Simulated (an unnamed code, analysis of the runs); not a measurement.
# Conductance against length: trans-(CH=CH)1 chain with nitrile ends, between Au (111) faces with adatoms, and longer members, part 4 of 6

Aim: the decay constant of the conductance with molecular length.

unnamed code; DFT PBE, plane waves, PAW; relaxation of a junction, electrodes held but for their tips (the session's first sound run).

So far, conductance of the junction (G₀): step 3 (the open system, 55 atoms, molecule oligoene 1, nitrile …) 0.129; step 6 (59 atoms, molecule oligoene 2, nitrile ends, units 2) 0.133.

## Step 8: Relaxation of the scattering region, 63 atoms, molecule oligoene 3, nitrile ends, units 3

This step: DFT PBE, plane waves, PAW; relaxation of a junction, electrodes held but for their tips (unnamed code).

System of this step: trans-(CH=CH)3 chain with nitrile ends, between Au (111) faces with adatoms. The cell holds 63 atoms: 47 Au, 2 N, 8 C and 6 H. Cell: a = 8.825 Å, b = 8.825 Å, c = 29.086 Å, α = 90.0°, β = 90.0°, γ = 60.0°. Electrodes: Au (111) 3x3 face with an adatom; the apex atoms were set 15.012 Å apart; the free molecule is N#C/C=C/C=C/C=C/C#N. Regions: lower lead, 28 atoms (28 Au); bridge, 16 atoms (2 N, 8 C and 6 H); upper lead, 19 atoms (19 Au). The structure is stacked along c, and the current runs across the ab planes.

The bridge and the electrodes' tips relax, while 45 atoms stay at the lead's spacing, so that the ends still repeat as a lead.

input.yaml

```yaml
crystal:
  lattice:
    - [8.8246926292, 0.0, 0.0]
    - [4.4123463146, 7.6424079975, 0.0]
    - [0.0, 0.0, 29.0860308586]
  atoms:
    - { symbol: Au, position: [0.833333333, 0.833333333, 0.0] }
    - { symbol: Au, position: [0.833333333, 0.166666667, 0.0] }
    - { symbol: Au, position: [0.833333333, 0.5, 0.0] }
    - { symbol: Au, position: [0.166666667, 0.833333333, 0.0] }
    - { symbol: Au, position: [0.166666667, 0.166666667, 0.0] }
    - { symbol: Au, position: [0.166666667, 0.5, 0.0] }
    - { symbol: Au, position: [0.5, 0.833333333, 0.0] }
    - { symbol: Au, position: [0.5, 0.166666667, 0.0] }
    - { symbol: Au, position: [0.5, 0.5, 0.0] }
    - { symbol: Au, position: [0.944444444, 0.944444444, 0.082574935] }
    - { symbol: Au, position: [0.944444444, 0.277777778, 0.082574935] }
    - { symbol: Au, position: [0.944444444, 0.611111111, 0.082574935] }
    - { symbol: Au, position: [0.277777778, 0.944444444, 0.082574935] }
    - { symbol: Au, position: [0.277777778, 0.277777778, 0.082574935] }
    - { symbol: Au, position: [0.277777778, 0.611111111, 0.082574935] }
    - { symbol: Au, position: [0.611111111, 0.944444444, 0.082574935] }
    - { symbol: Au, position: [0.611111111, 0.277777778, 0.082574935] }
    - { symbol: Au, position: [0.611111111, 0.611111111, 0.082574935] }
    - { symbol: Au, position: [0.055555556, 0.055555556, 0.165149871] }
    - { symbol: Au, position: [0.055555556, 0.388888889, 0.165149871] }
    - { symbol: Au, position: [0.055555556, 0.722222222, 0.165149871] }
    - { symbol: Au, position: [0.388888889, 0.055555556, 0.165149871] }
    - { symbol: Au, position: [0.388888889, 0.388888889, 0.165149871] }
    - { symbol: Au, position: [0.388888889, 0.722222222, 0.165149871] }
    - { symbol: Au, position: [0.722222222, 0.055555556, 0.165149871] }
    - { symbol: Au, position: [0.722222222, 0.388888889, 0.165149871] }
    - { symbol: Au, position: [0.722222222, 0.722222222, 0.165149871] }
    - { symbol: Au, position: [0.5, 0.5, 0.241944561] }
    - { symbol: "N", position: [0.441754026, 0.500007469, 0.316015899] }
    - { symbol: C, position: [0.411262013, 0.500011379, 0.354792557] }
    - { symbol: C, position: [0.37388693, 0.500015757, 0.402320964] }
    - { symbol: C, position: [0.480884625, 0.500024661, 0.435075883] }
    - { symbol: C, position: [0.446189316, 0.500027494, 0.483700148] }
    - { symbol: C, position: [0.553780786, 0.500027463, 0.516299748] }
    - { symbol: C, position: [0.519088034, 0.500025665, 0.564924029] }
    - { symbol: C, position: [0.626094887, 0.500016618, 0.597678893] }
    - { symbol: C, position: [0.588724578, 0.500012151, 0.645207326] }
    - { symbol: "N", position: [0.558237173, 0.500007975, 0.683984023] }
    - { symbol: H, position: [0.254281652, 0.500010438, 0.410844096] }
    - { symbol: H, position: [0.600136049, 0.500028728, 0.425310411] }
    - { symbol: H, position: [0.327016638, 0.500027625, 0.493426522] }
    - { symbol: H, position: [0.672953905, 0.500026426, 0.506573368] }
    - { symbol: H, position: [0.399832253, 0.500030472, 0.574689568] }
    - { symbol: H, position: [0.745705536, 0.500011082, 0.589155693] }
    - { symbol: Au, position: [0.5, 0.5, 0.758055439] }
    - { symbol: Au, position: [0.277777778, 0.277777778, 0.834850129] }
    - { symbol: Au, position: [0.277777778, 0.611111111, 0.834850129] }
    - { symbol: Au, position: [0.277777778, 0.944444444, 0.834850129] }
    - { symbol: Au, position: [0.611111111, 0.277777778, 0.834850129] }
    - { symbol: Au, position: [0.611111111, 0.611111111, 0.834850129] }
    - { symbol: Au, position: [0.611111111, 0.944444444, 0.834850129] }
    - { symbol: Au, position: [0.944444444, 0.277777778, 0.834850129] }
    - { symbol: Au, position: [0.944444444, 0.611111111, 0.834850129] }
    - { symbol: Au, position: [0.944444444, 0.944444444, 0.834850129] }
    - { symbol: Au, position: [0.388888889, 0.388888889, 0.917425065] }
    - { symbol: Au, position: [0.388888889, 0.722222222, 0.917425065] }
    - { symbol: Au, position: [0.388888889, 0.055555556, 0.917425065] }
    - { symbol: Au, position: [0.722222222, 0.388888889, 0.917425065] }
    - { symbol: Au, position: [0.722222222, 0.722222222, 0.917425065] }
    - { symbol: Au, position: [0.722222222, 0.055555556, 0.917425065] }
    - { symbol: Au, position: [0.055555556, 0.388888889, 0.917425065] }
    - { symbol: Au, position: [0.055555556, 0.722222222, 0.917425065] }
    - { symbol: Au, position: [0.055555556, 0.055555556, 0.917425065] }
kpoints:
  mp_grid: { grid: [2, 2, 1] }
scf:
  occupations: { method: fermi_dirac, width: 0.1 }
hamiltonian:
  xc: pbe
relax:
  constraints:
    - { sites: [0, 1, 2, 3, 4, 5, 6, 7, 8, 9, 10, 11, 12, 13, 14, 15, 16, 17, 18, 19, 20, 21, 22, 23, 24, 25, 26, 45, 46, 47, 48, 49, 50, 51, 52, 53, 54, 55, 56, 57, 58, 59, 60, 61, 62] }
  f_tol: 0.05
  max_steps: 35
```

Run with:

```bash
$ dft run input.yaml --threads 16 --pin off --max-ram 61440MiB --backend cuda --events-out ev --progress --plain --runs-dir out --max-vram 78GiB
```

Numbers of over 12 decimals in the logs are rounded to 6 here.

Output:

```text
[...]
Crystal: 63 atoms, lattice volume = 1961.617 Å³
Basis set: ecut = 420 eV, 38323 PW (Γ), exchange–correlation on 120×120×400 points (8 copies of the dense FFT grid, shifted against one another)
Bands: 565, of which v1, the nominal top of the filled ones, is band 471 counted from 1 (470 counted from 0)
Symmetry: 1 space group operations
[...]
k-points: 4
[...]
- { symbol: H, position: [0.286078, 0.495287, 0.402615] }
    - { symbol: H, position: [0.623546, 0.502400, 0.428574] }
    - { symbol: H, position: [0.331669, 0.496750, 0.487031] }
    - { symbol: H, position: [0.668323, 0.503267, 0.512969] }
    - { symbol: H, position: [0.376446, 0.497615, 0.571426] }
    - { symbol: H, position: [0.713913, 0.504731, 0.597385] }
[...]
- { symbol: Au, position: [0.722222, 0.055556, 0.917425] }
    - { symbol: Au, position: [0.055556, 0.388889, 0.917425] }
    - { symbol: Au, position: [0.055556, 0.722222222, 0.917425] }
    - { symbol: Au, position: [0.055556, 0.055556, 0.917425] }
[key lines of the parts left out:]
SCF converged after 7 iterations
```

The job ended after 13 s (1 × NVIDIA GB200 with 16 threads of Arm Neoverse V2, shared host; peak memory 1.7 GiB; 36 s of CPU time).

Relaxation path:

```
step  energy less that of the first step (eV)  largest force component (eV/Å)
   1                                   0.0000                          2.0032
   2                                  -0.2064                          1.0842
   3                                  -0.2986                          0.5011
   4                                  -0.3267                          0.1118
   5                                  -0.3302                          0.0741
   6                                  -0.3311                          0.0361
```

The atoms that moved most (Å):

```
atom      dx      dy      dz  length
 N29   0.368  -0.004  -0.112   0.385
 N38  -0.368   0.004   0.112   0.385
 C30   0.359  -0.008  -0.100   0.373
 C37  -0.359   0.008   0.100   0.373
 H39   0.260  -0.036  -0.239   0.355
 H44  -0.260   0.036   0.239   0.355
 C31   0.286  -0.014  -0.146   0.321
 C36  -0.286   0.014   0.146   0.321
```

The largest force component on a free atom ends at 0.036 eV/Å, under the limit of 0.05. The apex atoms end 15.08 Å apart, and their nearest bridge atoms lie at 2.08 Å (Au–N) and 2.08 Å (Au–N).

## Step 9: Transmission between the leads, 63 atoms, molecule oligoene 3, nitrile ends, units 3

This step: DFT PBE, plane waves, PAW; transmission of a junction between electrodes (unnamed code).

The transmission is computed for this geometry in the same way.

input.yaml: that of step 8 with these lines changed.

```diff
@@ -33,20 +33,20 @@
     - { symbol: Au, position: [0.722222222, 0.722222222, 0.165149871] }
-    - { symbol: Au, position: [0.5, 0.5, 0.241944561] }
-    - { symbol: "N", position: [0.441754026, 0.500007469, 0.316015899] }
-    - { symbol: C, position: [0.411262013, 0.500011379, 0.354792557] }
-    - { symbol: C, position: [0.37388693, 0.500015757, 0.402320964] }
-    - { symbol: C, position: [0.480884625, 0.500024661, 0.435075883] }
-    - { symbol: C, position: [0.446189316, 0.500027494, 0.483700148] }
-    - { symbol: C, position: [0.553780786, 0.500027463, 0.516299748] }
-    - { symbol: C, position: [0.519088034, 0.500025665, 0.564924029] }
-    - { symbol: C, position: [0.626094887, 0.500016618, 0.597678893] }
-    - { symbol: C, position: [0.588724578, 0.500012151, 0.645207326] }
-    - { symbol: "N", position: [0.558237173, 0.500007975, 0.683984023] }
-    - { symbol: H, position: [0.254281652, 0.500010438, 0.410844096] }
-    - { symbol: H, position: [0.600136049, 0.500028728, 0.425310411] }
-    - { symbol: H, position: [0.327016638, 0.500027625, 0.493426522] }
-    - { symbol: H, position: [0.672953905, 0.500026426, 0.506573368] }
-    - { symbol: H, position: [0.399832253, 0.500030472, 0.574689568] }
-    - { symbol: H, position: [0.745705536, 0.500011082, 0.589155693] }
-    - { symbol: Au, position: [0.5, 0.5, 0.758055439] }
+    - { symbol: Au, position: [0.499491837, 0.5028680848, 0.2407754152] }
+    - { symbol: "N", position: [0.4837342983, 0.4994904815, 0.3121548696] }
+    - { symbol: C, position: [0.4525244858, 0.4989185161, 0.3513549536] }
+    - { symbol: C, position: [0.4072239098, 0.4981919228, 0.3973101433] }
+    - { symbol: C, position: [0.5025652108, 0.5001089518, 0.4348689538] }
+    - { symbol: C, position: [0.4529659836, 0.4991186312, 0.4810208184] }
+    - { symbol: C, position: [0.5470253746, 0.5008983778, 0.5189791689] }
+    - { symbol: C, position: [0.4974271325, 0.4999060915, 0.5651310309] }
+    - { symbol: C, position: [0.5927700928, 0.5018198078, 0.6026898503] }
+    - { symbol: C, position: [0.5474711785, 0.5010898936, 0.6486450369] }
+    - { symbol: "N", position: [0.5162633722, 0.5005140454, 0.6878451223] }
+    - { symbol: H, position: [0.2860776426, 0.4952869189, 0.4026151837] }
+    - { symbol: H, position: [0.6235461795, 0.5024004921, 0.4285740695] }
+    - { symbol: H, position: [0.3316690042, 0.4967495578, 0.4870309298] }
+    - { symbol: H, position: [0.6683225354, 0.503267096, 0.5129690608] }
+    - { symbol: H, position: [0.37644607, 0.4976147317, 0.5714259062] }
+    - { symbol: H, position: [0.7139133948, 0.5047306333, 0.5973848282] }
+    - { symbol: Au, position: [0.5005079924, 0.4971325032, 0.7592245666] }
     - { symbol: Au, position: [0.277777778, 0.277777778, 0.834850129] }
@@ -70,3 +70,3 @@
 kpoints:
-  mp_grid: { grid: [2, 2, 1] }
+  mp_grid: { grid: [4, 4, 1] }
 scf:
@@ -75,6 +75,7 @@
   xc: pbe
-relax:
-  constraints:
-    - { sites: [0, 1, 2, 3, 4, 5, 6, 7, 8, 9, 10, 11, 12, 13, 14, 15, 16, 17, 18, 19, 20, 21, 22, 23, 24, 25, 26, 45, 46, 47, 48, 49, 50, 51, 52, 53, 54, 55, 56, 57, 58, 59, 60, 61, 62] }
-  f_tol: 0.05
-  max_steps: 35
+output:
+  transmission: { leads: [[54, 8]], e_range: [-0.7, 0.7], de: 0.035, kmesh: [4, 4] }
+  dos: { projected: true, e_range: [-5, 4] }
+  write_potential: true
+  write_density: true
+  volumetric_format: npy
```

Output:

```text
[...]
SCF 1 converged in 14 iterations: F = -620880.461423 eV  dr2 = 2.48e-8
[...]
SCF converged after 14 iterations
[...]
--- Transmission ---
  basis      : 595 plane waves across, 42 finite elements along
  points     : 10, standing for a mesh of 4 x 4
  on the GPU : 10 of these points
[...]
filled         : 51.3 meV under the level at which it is neutral
    channels       : 7.437500e0 a spin
[...]
junction   : crystal 0 to crystal 0, 0.50 to 27.19 Å
    transmission   : 7.174557e-2 a spin
[...]
resistance     : 6.7827e-2 Ω µm² beyond half of each lead's own
```

Wall time 3.6 min (1 × NVIDIA GB200 with 16 threads); peak memory 17 GiB; 29 min of CPU time.

Transmission, one spin against energy, zero at the Fermi level:

energy (eV), log10 transmission, one spin and a bar from the least value:
```
   -0.700       -2.6 
   -0.665       -2.6 
   -0.630       -2.6 
   -0.595       -2.6 #
   -0.560       -2.6 #
   -0.525       -2.5 #
   -0.490       -2.5 #
   -0.420       -2.4 ##
   -0.385       -2.4 ###
   -0.350       -2.3 ####
   -0.315       -2.2 ####
   -0.280       -2.2 #####
   -0.245       -2.1 ######
   -0.210       -2.0 #######
   -0.175       -1.9 ########
   -0.140       -1.8 ##########
   -0.105       -1.7 ###########
   -0.070       -1.5 #############
   -0.035       -1.3 ###############
    0.000       -1.1 #################
    0.035       -0.8 #####################
    0.070       -0.4 ##########################
    0.105        0.0 ##############################
    0.140       -0.2 ############################
    0.175       -0.6 #######################
    0.210       -1.0 ###################
    0.245       -1.2 #################
    0.280       -1.3 ###############
    0.315       -1.5 #############
    0.350       -1.7 ###########
    0.385       -1.8 ##########
    0.420       -1.9 #########
    0.490       -2.0 #######
    0.525       -2.1 ######
    0.560       -2.1 ######
    0.595       -2.2 #####
    0.630       -2.2 #####
    0.665       -2.3 ####
    0.700       -2.3 ####
```

The conductance is 0.126 G₀; the transmission at the nearest energy alone would give 0.0717 G₀, so T(E) varies within the thermal window. The conductance is 0.95 times that of the last run that gave one. The lead's Hamiltonian steps by 38.2 meV, which the program calls too much for a lead. The largest term of the program's error estimate is 163 %, from the steps of its leads' Hamiltonians or their offsets.

## Step 10: Landauer integrals, 63 atoms

This step: Landauer integrals over the computed T(E), interpolated linearly between its energies (analysis of the runs above).

T(E) held rigid; rough near sharp steps of T(E). Table of conductance at 300 K by shift of the leads' level:

```
shift of the leads' level (eV)  conductance at 300 K (G₀)
                        -0.350                    0.00507
                        -0.300                    0.00636
                        -0.250                    0.00834
                        -0.200                     0.0115
                        -0.150                     0.0170
                        -0.100                     0.0281
                        -0.050                     0.0545
                         0.000                      0.129
                         0.050                      0.316
                         0.100                      0.533
                         0.150                      0.448
                         0.200                      0.218
                         0.250                     0.0927
                         0.300                     0.0460
                         0.350                     0.0263
```

The thermopower is -141 μV/K. The Lorenz ratio is 1.05, where the Wiedemann-Franz law gives 1. These values rest on a semilocal level alignment and on the mesh across the current. Moving the level by up to 0.1 eV either way gives -141 to -21 μV/K.

(Part 4 of 6 ends here.)

[Logs are printed without paths, hosts, clocks, repeated set-up lines and the standing remarks that a program may print on its own settings, such as how far it seeks lower states.]

[Hosts, paths, dates, database ids (printed as entryN), source tags and the programs' standing remarks are cut or masked in the printed files.]
